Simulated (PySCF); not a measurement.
Gas-phase reaction: 3 HBNH = borazine

Computed with PySCF (xtb for GFN2) and rigid-rotor harmonic-oscillator thermochemistry at 1 bar. † marks an energy on the PBE0/def2-TZVP geometry and frequencies; other levels use their own. CCSD(T) freezes the core. All species are closed-shell singlets. HBNH: computed as isolated molecules; such fragments, hydroxides, amides, oligomers or adducts are transient or little studied in the gas. CCSD(T) isn't extrapolated to the basis-set limit. The harmonic model lacks anharmonicity and excited electronic states, which grow with temperature; levels with a mode under 35 cm⁻¹ are left out.

```csv
level,"ΔE electronic, kJ","ΔH°(298 K), kJ","ΔS°(298 K), J/K","ΔG°(1400 K), kJ"
CCSD(T)/def2-SVP†,-679,-648,-342,-150
GFN2-xTB,-542,-517,-345,-17
M06-2X/def2-TZVP†,-701,-669,-342,-171
PBE/def2-TZVP†,-670,-638,-342,-140
PBE0/def2-SVP†,-752,-720,-342,-222
```
ΔH° is lowest at PBE0/def2-SVP† and highest at GFN2-xTB. No reference value is set beside these.
